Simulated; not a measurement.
This concerns the energy of the free LiC6(0001) sheet (cell A) over LiC6 (P6/mmm). Reaction: LiC6 (P6/mmm) → cell A. A negative value means that the right-hand side lies lower. The value is per atom of the right-hand side.

Cell A: a sheet of composition LiC6 laid out as a (0001) plane of LiC6 (P6/mmm), 7 atoms, hexagonal cell of 4.32 Å (16.2 Å²), symmetry P6mm, 1.8 Å thick under 16 Å of vacuum, in-plane vectors held at the crystal's; planes from bottom to top: C6 | Li, its two faces unlike (dipole correction applied); all atoms within 0.5 Å of the crystal's sites, so no reconstruction; the host is a cell from a database of computed structures that this text hasn't matched to a measured one; spin state with PBE: no moments, k-point mesh 8×8×1.
```yaml
crystal:
  lattice:
    - [4.32379, 0.00000, 0.00000]
    - [2.16189, 3.74451, 0.00000]
    - [0.00000, 0.00000, 17.81896]
  atoms:
    - { symbol: C, position: [0.00000, 0.33332, 0.44895] }
    - { symbol: C, position: [0.33332, 0.00000, 0.44895] }
    - { symbol: C, position: [0.33332, 0.66668, 0.44895] }
    - { symbol: C, position: [0.66668, 0.33332, 0.44895] }
    - { symbol: C, position: [0.66668, 0.00000, 0.44895] }
    - { symbol: C, position: [0.00000, 0.66668, 0.44895] }
    - { symbol: Li, position: [0.00000, 0.00000, 0.55112] }
```

Reference: LiC6 (P6/mmm), 7 atoms in the cell, a perfect crystal on lattice vectors that match the other cells'; this is a cell from a database of computed structures that this text hasn't matched to a measured one, k-point mesh 8×8×8 on the run's own vectors.

Computed with an electronic-structure code (plane waves, PAW), the program's default PAW set, cutoff 420 eV. The structures are at rest with PBE, within the held lattices. Neutral cells; Fermi-Dirac smearing of at most 0.05 eV in the solids, energies taken to zero width. A dispersion term (D3(BJ), or D4 for r2SCAN) was computed beside these levels and is taken off wherever the name lacks it. No zero-point or thermal terms. No structure search was made; lower ones may exist. Cell A has symmetry P6mm and got no random move, so less symmetric positions, which may lie lower, weren't tried.

Q: What value does PBE give?

A: 97 meV/atom, for LiC6 (P6/mmm) → cell A.

The program is a first-principles code.
